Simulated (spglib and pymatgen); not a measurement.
**Pr(FeP3)4 in Im-3**

Space group Im-3 (No. 204); a = 7.7863 Å, b = 7.7863 Å, c = 7.7863 Å, α = 90.00°, β = 90.00°, γ = 90.00°

```tsv
atom	site	symmetry	x	y	z
Pr	2a	m-3.	0.0000	0.0000	0.0000
Fe	8c	.-3.	0.2500	0.2500	0.2500
P	24g	m..	0.0000	0.1509	0.3540
```

**Question.** Expand the sites to the full conventional cell.

**Answer.** 34 atoms, in fractional coordinates:

```json
[
 {"atom": "Pr", "x": "0.0000", "y": "0.0000", "z": "0.0000"},
 {"atom": "Pr", "x": "0.5000", "y": "0.5000", "z": "0.5000"},
 {"atom": "Fe", "x": "0.2500", "y": "0.2500", "z": "0.2500"},
 {"atom": "Fe", "x": "0.2500", "y": "0.2500", "z": "0.7500"},
 {"atom": "Fe", "x": "0.2500", "y": "0.7500", "z": "0.2500"},
 {"atom": "Fe", "x": "0.2500", "y": "0.7500", "z": "0.7500"},
 {"atom": "Fe", "x": "0.7500", "y": "0.2500", "z": "0.2500"},
 {"atom": "Fe", "x": "0.7500", "y": "0.2500", "z": "0.7500"},
 {"atom": "Fe", "x": "0.7500", "y": "0.7500", "z": "0.2500"},
 {"atom": "Fe", "x": "0.7500", "y": "0.7500", "z": "0.7500"},
 {"atom": "P", "x": "0.0000", "y": "0.1509", "z": "0.3540"},
 {"atom": "P", "x": "0.0000", "y": "0.1509", "z": "0.6460"},
 {"atom": "P", "x": "0.0000", "y": "0.8491", "z": "0.3540"},
 {"atom": "P", "x": "0.0000", "y": "0.8491", "z": "0.6460"},
 {"atom": "P", "x": "0.1460", "y": "0.5000", "z": "0.3491"},
 {"atom": "P", "x": "0.1460", "y": "0.5000", "z": "0.6509"},
 {"atom": "P", "x": "0.1509", "y": "0.3540", "z": "0.0000"},
 {"atom": "P", "x": "0.1509", "y": "0.6460", "z": "0.0000"},
 {"atom": "P", "x": "0.3491", "y": "0.1460", "z": "0.5000"},
 {"atom": "P", "x": "0.3491", "y": "0.8540", "z": "0.5000"},
 {"atom": "P", "x": "0.3540", "y": "0.0000", "z": "0.1509"},
 {"atom": "P", "x": "0.3540", "y": "0.0000", "z": "0.8491"},
 {"atom": "P", "x": "0.5000", "y": "0.3491", "z": "0.1460"},
 {"atom": "P", "x": "0.5000", "y": "0.3491", "z": "0.8540"},
 {"atom": "P", "x": "0.5000", "y": "0.6509", "z": "0.1460"},
 {"atom": "P", "x": "0.5000", "y": "0.6509", "z": "0.8540"},
 {"atom": "P", "x": "0.6460", "y": "0.0000", "z": "0.1509"},
 {"atom": "P", "x": "0.6460", "y": "0.0000", "z": "0.8491"},
 {"atom": "P", "x": "0.6509", "y": "0.1460", "z": "0.5000"},
 {"atom": "P", "x": "0.6509", "y": "0.8540", "z": "0.5000"},
 {"atom": "P", "x": "0.8491", "y": "0.3540", "z": "0.0000"},
 {"atom": "P", "x": "0.8491", "y": "0.6460", "z": "0.0000"},
 {"atom": "P", "x": "0.8540", "y": "0.5000", "z": "0.3491"},
 {"atom": "P", "x": "0.8540", "y": "0.5000", "z": "0.6509"}
]
```

Structure: Materials Project mp-16430, relaxed with DFT. (spglib and pymatgen; tolerance 0.01 Å.)
